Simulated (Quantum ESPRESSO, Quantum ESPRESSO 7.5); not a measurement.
## Complex bands of LiBeF3 (cubic perovskite type) under compression and tension

Wanted: energy, gap and decay constants of LiBeF3 (cubic perovskite type) over a range of lattice constants.

Main program and level: Quantum ESPRESSO 7.5; plane-wave DFT, PBE, GBRV ultrasoft pseudopotentials.

The structure was built from a prototype and need not be the compound's stable phase.

### Step 1. Set-up

Symmetry: Pm-3m, No. 221, cubic system. The conventional cell has a = 3.357 Å, b = 3.357 Å, c = 3.357 Å, α = 90.00°, β = 90.00°, γ = 90.00°. Li has 12 F at 2.37 Å nearest. Nearest to F lie 2 Be at 1.68 Å and 4 Li at 2.37 Å. Nearest to Be lie 6 F at 1.68 Å. Farther neighbours and most contacts between anions are not listed.

### Step 2. Ground state, a = 3.357 Å

pwcond needs a cell whose third axis lies along the current and stands perpendicular to the other two.

Contents of a0.scf.in:

```
&control
  prefix = 'a0.scf'
  outdir = './out'
  pseudo_dir = './pseudo'
  calculation = 'scf'
  tprnfor = .true.
/
&system
  ibrav = 0
  nat = 5
  ntyp = 3
  ecutwfc = 40
  ecutrho = 200
  occupations = 'fixed'
  nbnd = 18
/
&electrons
  conv_thr = 1e-09
  mixing_beta = 0.6
  electron_maxstep = 120
/
ATOMIC_SPECIES
  Li  6.9400  li_pbe_v1.4.uspp.F.UPF
  F   18.9984  f_pbe_v1.4.uspp.F.UPF
  Be  9.0122  be_pbe_v1.4.uspp.F.UPF
CELL_PARAMETERS angstrom
  3.35700000000000 0.00000000000000 0.00000000000000
  0.00000000000000 3.35700000000000 0.00000000000000
  0.00000000000000 0.00000000000000 3.35700000000000
ATOMIC_POSITIONS crystal
  Li  0.000000000000 0.000000000000 0.000000000000
  F   0.500000000000 0.500000000000 0.000000000000
  Be  0.500000000000 0.500000000000 0.500000000000
  F   0.500000000000 0.000000000000 0.500000000000
  F   0.000000000000 0.500000000000 0.500000000000
K_POINTS automatic
  8 8 8 0 0 0
```

The run is started by

```sh
> OMP_NUM_THREADS=1 mpirun -n 2 pw.x -nk 2 -in a0.scf.in > a0.scf.out
```

Log:

```text
Program PWSCF v.7.5 starts
[citation notice left out]

     Parallel version (MPI & OpenMP), running on       2 processor cores
     Number of MPI processes:                 2
     Threads/MPI process:                     1

     MPI processes distributed on     1 nodes
[...]
Current dimensions of program PWSCF are:
     Max number of different atomic species (ntypx) = 10
     Max number of k-points (npk) =  40000
     Max angular momentum in pseudopotentials (lmaxx) =  4
     Message from routine setup:
     using ibrav=0 with symmetry is DISCOURAGED, use correct ibrav instead

     K-points division:     npool     =       2
     Subspace diagonalization in iterative solution of the eigenvalue problem:
     a serial algorithm will be used

     G-vector sticks info
     --------------------
     sticks:   dense  smooth     PW     G-vecs:    dense   smooth      PW
     Sum         641     509    169                12149     8733    1575

     Using Slab Decomposition

     bravais-lattice index     =            0
     lattice parameter (alat)  =       6.3438  a.u.
     unit-cell volume          =     255.2999 (a.u.)^3
     number of atoms/cell      =            5
     number of atomic types    =            3
     number of electrons       =        28.00
     number of Kohn-Sham states=           18
     kinetic-energy cutoff     =      40.0000  Ry
     charge density cutoff     =     200.0000  Ry
     scf convergence threshold =      1.0E-09
     mixing beta               =       0.6000
     number of iterations used =            8  plain     mixing
     Exchange-correlation=  SLA  PW   PBX  PBC
                           (   1   4   3   4   0   0   0)

     celldm(1)=   6.343811  celldm(2)=   0.000000  celldm(3)=   0.000000
     celldm(4)=   0.000000  celldm(5)=   0.000000  celldm(6)=   0.000000

     crystal axes: (cart. coord. in units of alat)
               a(1) = (   1.000000   0.000000   0.000000 )
               a(2) = (   0.000000   1.000000   0.000000 )
               a(3) = (   0.000000   0.000000   1.000000 )

     reciprocal axes: (cart. coord. in units 2 pi/alat)
               b(1) = (  1.000000  0.000000  0.000000 )
               b(2) = (  0.000000  1.000000  0.000000 )
               b(3) = (  0.000000  0.000000  1.000000 )

     PseudoPot. # 1 for Li read from file:
     ./pseudo/li_pbe_v1.4.uspp.F.UPF
     Pseudo is Ultrasoft, Zval =  3.0
     Generated by new atomic code, or converted to UPF format
     Using radial grid of  751 points,  5 beta functions with:
                l(1) =   0
                l(2) =   0
                l(3) =   0
                l(4) =   1
                l(5) =   1
     Q(r) pseudized with 10 coefficients,  rinner =    1.150   1.150   1.150

     PseudoPot. # 2 for F  read from file:
     ./pseudo/f_pbe_v1.4.uspp.F.UPF
     Pseudo is Ultrasoft, Zval =  7.0
     Generated by new atomic code, or converted to UPF format
     Using radial grid of  799 points,  4 beta functions with:
                l(1) =   0
                l(2) =   0
                l(3) =   1
                l(4) =   1
     Q(r) pseudized with  8 coefficients,  rinner =    0.950   0.950   0.950

     PseudoPot. # 3 for Be read from file:
     ./pseudo/be_pbe_v1.4.uspp.F.UPF
     Pseudo is Ultrasoft, Zval =  4.0
     Generated by new atomic code, or converted to UPF format
     Using radial grid of  769 points,  6 beta functions with:
                l(1) =   0
                l(2) =   0
                l(3) =   0
                l(4) =   1
                l(5) =   1
                l(6) =   2
     Q(r) pseudized with 10 coefficients,  rinner =    1.000   1.000   1.000
                                                       1.000   1.000

     atomic species   valence    mass     pseudopotential
     Li                3.00     6.94000     Li( 1.00)
     F                 7.00    18.99840     F ( 1.00)
     Be                4.00     9.01220     Be( 1.00)

     48 Sym. Ops., with inversion, found

   Cartesian axes

     site n.     atom                  positions (alat units)
         1        Li     tau(   1) = (   0.0000000   0.0000000   0.0000000  )
         2        F      tau(   2) = (   0.5000000   0.5000000   0.0000000  )
         3        Be     tau(   3) = (   0.5000000   0.5000000   0.5000000  )
         4        F      tau(   4) = (   0.5000000   0.0000000   0.5000000  )
         5        F      tau(   5) = (   0.0000000   0.5000000   0.5000000  )

     number of k points=    35
                       cart. coord. in units 2pi/alat
        k(    1) = (   0.0000000   0.0000000   0.0000000), wk =   0.0039062
        k(    2) = (   0.0000000   0.0000000   0.1250000), wk =   0.0234375
        k(    3) = (   0.0000000   0.0000000   0.2500000), wk =   0.0234375
        k(    4) = (   0.0000000   0.0000000   0.3750000), wk =   0.0234375
        k(    5) = (   0.0000000   0.0000000  -0.5000000), wk =   0.0117188
        k(    6) = (   0.0000000   0.1250000   0.1250000), wk =   0.0468750
        k(    7) = (   0.0000000   0.1250000   0.2500000), wk =   0.0937500
        k(    8) = (   0.0000000   0.1250000   0.3750000), wk =   0.0937500
        k(    9) = (   0.0000000   0.1250000  -0.5000000), wk =   0.0468750
        k(   10) = (   0.0000000   0.2500000   0.2500000), wk =   0.0468750
[...]
k(   35) = (  -0.5000000  -0.5000000  -0.5000000), wk =   0.0039062

     Dense  grid:    12149 G-vectors     FFT dimensions: (  30,  30,  30)

     Smooth grid:     8733 G-vectors     FFT dimensions: (  25,  25,  25)

     Estimated max dynamical RAM per process >      29.38 MB

     Estimated total dynamical RAM >      55.78 MB

     Initial potential from superposition of free atoms

     starting charge      27.5491, renormalised to      28.0000
     Starting wfcs are   22 randomized atomic wfcs

     total cpu time spent up to now is        1.1 secs

     per-process dynamical memory:    22.1 Mb

     Self-consistent Calculation

     iteration #  1     ecut=    40.00 Ry     beta= 0.60
     Davidson diagonalization with overlap
     ethr =  1.00E-02,  avg # of iterations =  2.3

     Threshold (ethr) on eigenvalues was too large:
     Diagonalizing with lowered threshold

     Davidson diagonalization with overlap
     ethr =  4.37E-04,  avg # of iterations =  1.9

     total cpu time spent up to now is        2.0 secs

     total energy              =    -189.08595735 Ry
     estimated scf accuracy    <       0.12023675 Ry

     iteration #  2     ecut=    40.00 Ry     beta= 0.60
[...]
total energy              =    -189.11780339 Ry
     estimated scf accuracy    <       0.02755220 Ry

     iteration #  3     ecut=    40.00 Ry     beta= 0.60
[...]
total energy              =    -189.12260008 Ry
     estimated scf accuracy    <       0.00117222 Ry

     iteration #  4     ecut=    40.00 Ry     beta= 0.60
[...]
total energy              =    -189.12269662 Ry
     estimated scf accuracy    <       0.00007569 Ry

     iteration #  5     ecut=    40.00 Ry     beta= 0.60
[...]
total energy              =    -189.12270904 Ry
     estimated scf accuracy    <       0.00000315 Ry

     iteration #  6     ecut=    40.00 Ry     beta= 0.60
[...]
total energy              =    -189.12271000 Ry
     estimated scf accuracy    <       0.00000032 Ry

     iteration #  7     ecut=    40.00 Ry     beta= 0.60
[...]
total energy              =    -189.12271003 Ry
     estimated scf accuracy    <       0.00000001 Ry

     iteration #  8     ecut=    40.00 Ry     beta= 0.60
[...]
total energy              =    -189.12271004 Ry
     estimated scf accuracy    <          2.8E-09 Ry

     iteration #  9     ecut=    40.00 Ry     beta= 0.60
[...]
End of self-consistent calculation

          k = 0.0000 0.0000 0.0000 (  1045 PWs)   bands (ev):

   -93.3257 -39.3766 -19.0350 -16.6318 -16.6318  -2.0250  -2.0250  -2.0250
     2.4070   2.4070   2.4070   2.7602   2.7602   2.7602  11.9831  17.6185
    19.8659  19.8659

          k = 0.0000 0.0000 0.1250 (  1093 PWs)   bands (ev):

   -93.3264 -39.3762 -18.9688 -16.7395 -16.6265  -1.9465  -1.9465  -1.8395
     2.3355   2.3355   2.3393   2.5396   2.7120   2.7120  12.2388  17.7656
    18.4139  19.6315

          k = 0.0000 0.0000 0.2500 (  1097 PWs)   bands (ev):

   -93.3265 -39.3752 -18.7789 -17.0272 -16.6134  -1.7363  -1.7363  -1.3253
     1.9612   2.0715   2.0715   2.1820   2.6710   2.6710  12.8823  17.0966
    18.2230  19.1461

          k = 0.0000 0.0000 0.3750 (  1093 PWs)   bands (ev):

   -93.3264 -39.3742 -18.5042 -17.3968 -16.6003  -1.4873  -1.4873  -0.5930
     1.1869   1.7280   1.7280   2.0299   2.6728   2.6728  13.6386  16.1084
    18.7437  19.0020

          k = 0.0000 0.0000-0.5000 (  1108 PWs)   bands (ev):

   -93.3266 -39.3738 -18.3160 -17.6235 -16.5948  -1.3671  -1.3671   0.0698
     0.5118   1.5651   1.5651   1.9682   2.6776   2.6776  14.0658  15.6371
    18.5949  18.5949

          k = 0.0000 0.1250 0.1250 (  1081 PWs)   bands (ev):

   -93.3263 -39.3758 -18.9038 -16.7838 -16.6793  -1.9814  -1.8675  -1.5520
     1.9563   2.2947   2.4035   2.4337   2.6364   2.7683  12.4807  17.8834
    18.1836  18.7905

[...]
highest occupied, lowest unoccupied level (ev):     3.6429   11.9831

!    total energy              =    -189.12271004 Ry
     estimated scf accuracy    <          1.9E-11 Ry

     The total energy is the sum of the following terms:
     one-electron contribution =     -84.11382717 Ry
     hartree contribution      =      53.09924100 Ry
     xc contribution           =     -37.03936115 Ry
     ewald contribution        =    -121.06876272 Ry

     convergence has been achieved in   9 iterations

     Forces acting on atoms (cartesian axes, Ry/au):

     atom    1 type  1   force =     0.00000000    0.00000000    0.00000000
     atom    2 type  2   force =     0.00000000    0.00000000    0.00000000
     atom    3 type  3   force =     0.00000000    0.00000000    0.00000000
     atom    4 type  2   force =     0.00000000    0.00000000    0.00000000
     atom    5 type  2   force =     0.00000000    0.00000000    0.00000000

     Total force =     0.000000     Total SCF correction =     0.000000

[...]
=------------------------------------------------------------------------------=
   JOB DONE.
=------------------------------------------------------------------------------=
```

Elapsed: 6.8 s, on 2 MPI ranks of Intel Xeon Platinum 8259CL at 2.50GHz (Skylake/Cascade Lake), shared host; peak memory 0.15 GiB.

This step gave:

* free energy: -2573.1456 eV
* valence top, on the run's zero: 3.643 eV
* conduction bottom, on the run's zero: 11.98 eV
* gap by band count: 8.340 eV

(Continued in part 2 of 4.)

[Logs are printed without paths, hosts, clocks, repeated set-up lines and the standing remarks that a program may print on its own settings, such as how far it seeks lower states.]

[Hosts, paths, dates, database ids (printed as entryN), source tags and the programs' standing remarks are cut or masked in the printed files.]

[Maps of the electrostatic potential energy from the unnamed code leave out the sawtooth potential of an applied field or a dipole correction, so their vacuum need not be flat; planar profiles and work functions include it.]
